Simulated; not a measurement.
NiO2, SMILES [Ni](=[O])=[O], multiplicity 1. Atoms are numbered in the order given.

```xyz
3

Ni     0.0000     0.0000     0.0000
O      0.0000     0.0000    -1.5862
O      0.0000     0.0000     1.5862
```
Charge 0, spin multiplicity 1.

Coordinates come from a B3LYP-D3(BJ)/def2-TZVP optimisation. The multiplicity is an assumed one; other spin states were not compared.

Two levels are set side by side: PBE-D3(BJ)/def2-TZVP and B3LYP-D3(BJ)/def2-TZVP. Each level has its own optimised geometry; the coordinates shown are those of the second. Differences are taken from unrounded values.

```csv
quantity,B3LYP-D3(BJ)
mean bond length (Å),1.586
bond Ni1–O2 (Å),1.586
bond Ni1–O3 (Å),1.586
```

Q: What does PBE-D3(BJ) give, and how far is it from B3LYP-D3(BJ)? (The exact figures need the calculation; the answer reports its results.)

A: 
| quantity | PBE-D3(BJ) | PBE-D3(BJ) minus B3LYP-D3(BJ) |
|---|---|---|
| mean bond length (Å) | 1.603 | 0.017 |
| bond Ni1–O2 (Å) | 1.603 | 0.017 |
| bond Ni1–O3 (Å) | 1.603 | 0.017 |

GGA bonds tend to be longer and softer than those of functionals with exact exchange. Differences between two approximate levels are no errors against the true value.
